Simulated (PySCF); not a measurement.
Gas-phase reaction: 3 SnF2 + 2 SnH3Cl + 2 SnCl3 = 3 SnH2F2 + 4 SnCl2

Energies from PySCF (xtb for GFN2), thermal terms from the rigid-rotor harmonic-oscillator model, ideal gas at 1 bar. † marks an energy on the PBE0/def2-TZVP geometry and frequencies; other levels use their own. MP2 freezes the core. Open shells (unrestricted): SnCl3 (multiplicity 2); the rest are closed-shell singlets. GFN2 has no spin-polarisation term. B3LYP is the form with VWN-RPA correlation. Sn: scalar-relativistic def2 core potential, no spin-orbit coupling. SnH3Cl, SnCl3, SnH2F2: computed as isolated molecules; such fragments, hydroxides, amides, oligomers or adducts are transient or little studied in the gas. MP2 isn't extrapolated to the basis-set limit; its ΔH°(298 K) is -132.7 kJ in def2-SVP and -158.5 kJ in def2-TZVPP. The harmonic model lacks anharmonicity and excited electronic states, which grow with temperature; levels with a mode under 35 cm⁻¹ are left out. Soft modes under 120 cm⁻¹ make the harmonic entropy rough for SnCl3, SnCl2.

```json
[
 {"level": "B3LYP/def2-TZVP†", "ΔE electronic, kJ": "-142", "ΔH°(298 K), kJ": "-140", "ΔS°(298 K), J/K": "-1", "ΔG°(1000 K), kJ": "-138"},
 {"level": "BLYP/def2-TZVP†", "ΔE electronic, kJ": "-133", "ΔH°(298 K), kJ": "-131", "ΔS°(298 K), J/K": "-1", "ΔG°(1000 K), kJ": "-129"},
 {"level": "GFN2-xTB", "ΔE electronic, kJ": "47", "ΔH°(298 K), kJ": "43", "ΔS°(298 K), J/K": "-14", "ΔG°(1000 K), kJ": "54"},
 {"level": "M06-2X/def2-TZVP†", "ΔE electronic, kJ": "-135", "ΔH°(298 K), kJ": "-133", "ΔS°(298 K), J/K": "-1", "ΔG°(1000 K), kJ": "-131"},
 {"level": "MP2/def2-SVP†", "ΔE electronic, kJ": "-135", "ΔH°(298 K), kJ": "-133", "ΔS°(298 K), J/K": "-1", "ΔG°(1000 K), kJ": "-131"},
 {"level": "PBE/def2-SVP", "ΔE electronic, kJ": "-129", "ΔH°(298 K), kJ": "-127", "ΔS°(298 K), J/K": "-5", "ΔG°(1000 K), kJ": "-121"},
 {"level": "PBE0/def2-QZVP†", "ΔE electronic, kJ": "-135", "ΔH°(298 K), kJ": "-133", "ΔS°(298 K), J/K": "-1", "ΔG°(1000 K), kJ": "-131"},
 {"level": "PBE0/def2-SVP†", "ΔE electronic, kJ": "-140", "ΔH°(298 K), kJ": "-138", "ΔS°(298 K), J/K": "-1", "ΔG°(1000 K), kJ": "-136"},
 {"level": "PBE0/def2-TZVP", "ΔE electronic, kJ": "-135", "ΔH°(298 K), kJ": "-133", "ΔS°(298 K), J/K": "-1", "ΔG°(1000 K), kJ": "-131"},
 {"level": "r2SCAN/def2-TZVP†", "ΔE electronic, kJ": "-125", "ΔH°(298 K), kJ": "-123", "ΔS°(298 K), J/K": "-1", "ΔG°(1000 K), kJ": "-121"},
 {"level": "ωB97M-V/def2-TZVP†", "ΔE electronic, kJ": "-134", "ΔH°(298 K), kJ": "-132", "ΔS°(298 K), J/K": "-1", "ΔG°(1000 K), kJ": "-130"}
]
```
ΔH° is lowest at B3LYP/def2-TZVP† and highest at GFN2-xTB. No reference value is set beside these.
